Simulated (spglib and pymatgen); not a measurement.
CaNi3: trigonal, a = 4.9771 Å, b = 4.9771 Å, c = 23.9912 Å, α = 90.00°, β = 90.00°, γ = 120.00°.

Give the spacings of the planes (-2 3 1) and (-1 0 3) and the angle between them.

d(-2 3 1) = 1.625 Å, d(-1 0 3) = 3.794 Å, angle between normals 78.6°; both lie in the zone [953].

Give the spacings of the planes (3 -1 -1) and (-1 2 0) and the angle between them.

d(3 -1 -1) = 1.625 Å, d(-1 2 0) = 2.489 Å, angle between normals 109.1°; both lie in the zone [215].

Compute d for (001) and (0 3 -2) and their interplanar angle.

d(001) = 23.991 Å, d(0 3 -2) = 1.427 Å, angle between normals 96.8°; both lie in the zone [-1 0 0].

Structure: Materials Project mp-1102167, relaxed with DFT. (spglib and pymatgen; tolerance 0.01 Å.)
